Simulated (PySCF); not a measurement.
A homologous series of growing length: n-germane fluoro/fluoro. Gas-phase values, no solvent. One relaxed conformer stands for each flexible species; it need not be the lowest. Strings in code marks are SMILES.

Delta-SCF ions had no search for a lower state. 

A: n = 5 (`[GeH2]([F])[GeH2][GeH2][GeH2][GeH2][F]`)
B: n = 1 (`[F][GeH2][F]`)
C: n = 7 (`[F][GeH2][GeH2][GeH2][GeH2][GeH2][GeH2][GeH2][F]`)
D: n = 4 (`[GeH2]([GeH2][GeH2][F])[GeH2][F]`)
E: n = 9 (`[GeH2]([GeH2][GeH2][GeH2][GeH2][GeH2][GeH2][GeH2][F])[GeH2][F]`)
F: n = 3 (`[GeH2]([GeH2][GeH2][F])[F]` (F–Ge–Ge–Ge torsion 178°, Ge–Ge–Ge–F torsion 178°))

Question: Order them by vertical ionisation energy (Delta-SCF) (lowest first) at the level PBE-D3(BJ)/def2-TZVP // PBE-D3(BJ)/def2-SVP in PySCF.

Answer: E (7.85 eV), C (8.21 eV), A (8.76 eV), D (9.15 eV), F (9.68 eV), B (12.02 eV)
